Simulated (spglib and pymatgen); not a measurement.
```cif
data_C4Dy4Ru8Si4
_chemical_formula_sum 'Dy4 Si4 Ru8 C4'
_space_group_name_H-M_alt 'Cmcm'
_space_group_IT_number 63
_space_group_name_Hall '-C 2c 2'
_cell_length_a 3.81045
_cell_length_b 11.13587
_cell_length_c 7.16160
_cell_angle_alpha 90.000
_cell_angle_beta 90.000
_cell_angle_gamma 90.000
loop_
_atom_site_label
_atom_site_type_symbol
_atom_site_symmetry_multiplicity
_atom_site_Wyckoff_symbol
_atom_site_fract_x
_atom_site_fract_y
_atom_site_fract_z
_atom_site_occupancy
Dy1 Dy 4 c 0.00000 0.04750 0.25000 1
Si1 Si 4 c 0.00000 0.23103 0.75000 1
Ru1 Ru 8 f 0.00000 0.33610 0.05695 1
C1 C 4 b 0.00000 0.50000 0.00000 1
```

Task: What layers does a cut along (010) meet, and what is the surface unit cell?

Result: Surface mesh 3.810 Å × 7.162 Å, angle 90.0°, area 27.29 Å². The stacking repeats (up to a lateral shift) every 5.568 Å. Layers (atoms within 0.1 Å grouped), per mesh:

```
layer  height (Å)  atoms  gap to next (Å)
-----  ----------  -----  ---------------
1            0.00    Ru2             0.75
2            0.75     Si             0.42
3            1.17     Si             0.75
4            1.92    Ru2             1.30
5            3.21     Dy             0.53
6            3.74     C2             0.53
7            4.27     Dy             1.30
```

Structure: Materials Project mp-570595, relaxed with DFT. (spglib and pymatgen; tolerance 0.01 Å.)
